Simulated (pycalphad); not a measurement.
Source of the numbers: pycalphad with the COST 507 light-alloy database (1999); pressure 1 atm. These are 1990s assessments: newer ones move some temperatures and phases. Amounts are mole fractions of atoms.

Q: Give the equilibrium state of Mg-2.61Cu-4.16Zn (at.%) at 630 K.

A: 
```
T = 630.00 K, P = 101325 Pa, N = 1 mol of atoms
G = -26275 J/mol, H = 7365 J/mol, S = 53.40 J/(mol K)  (SER reference)
chemical potentials (J/mol): Mg -24252, Cu -56193, Zn -52844
phase             fraction      x(Mg)      x(Cu)      x(Zn)
HCP_A3              0.9081     0.9927   4.27e-05     0.0072
LAVES_C15           0.0919     0.3352     0.2835     0.3813
```

Q: Give the equilibrium state of Mg-2.61Cu-4.16Zn (at.%) at 730 K.

A: 
```
T = 730.00 K, P = 101325 Pa, N = 1 mol of atoms
G = -31866 J/mol, H = 12668 J/mol, S = 61.01 J/(mol K)  (SER reference)
chemical potentials (J/mol): Mg -29743, Cu -61445, Zn -60878
phase             fraction      x(Mg)      x(Cu)      x(Zn)
HCP_A3              0.7154     0.9905   0.000187     0.0093
LIQUID              0.2846     0.7859     0.0912     0.1228
```

Database names, with the compositions (at.%) that they take in these runs: LAVES_C15: Zn 37-41 Mg 33 Cu 26-29. HCP_A3 is hcp.
